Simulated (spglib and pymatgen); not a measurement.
## La(SiPt)2 in I4/mmm

```cif
data_La2Pt4Si4
_chemical_formula_sum 'La2 Si4 Pt4'
_space_group_name_H-M_alt 'I4/mmm'
_space_group_IT_number 139
_space_group_name_Hall '-I 4 2'
_cell_length_a 4.30542
_cell_length_b 4.30542
_cell_length_c 10.00287
_cell_angle_alpha 90.000
_cell_angle_beta 90.000
_cell_angle_gamma 90.000
loop_
_atom_site_label
_atom_site_type_symbol
_atom_site_symmetry_multiplicity
_atom_site_Wyckoff_symbol
_atom_site_fract_x
_atom_site_fract_y
_atom_site_fract_z
_atom_site_occupancy
La1 La 2 a 0.00000 0.00000 0.00000 1
Si1 Si 4 e 0.00000 0.00000 0.37725 1
Pt1 Pt 4 d 0.00000 0.50000 0.25000 1
```

Task: How many optical modes are there at Γ, of which symmetry, and which show in IR and Raman spectra?

Result: Point group 4/mmm, 5 atoms in the primitive cell, 15 modes. Γ = A1g + B1g + 2Eg + 3A2u + 3Eu. Acoustic: A2u + Eu. IR active: 2A2u + 2Eu. Raman active: A1g + B1g + 2Eg. Silent: none. (Labels as in phonopy's character tables, standard setting.)

Coordinates from mp-4176 of the Materials Project (computed, not measured). By spglib and pymatgen, symprec 0.01 Å.
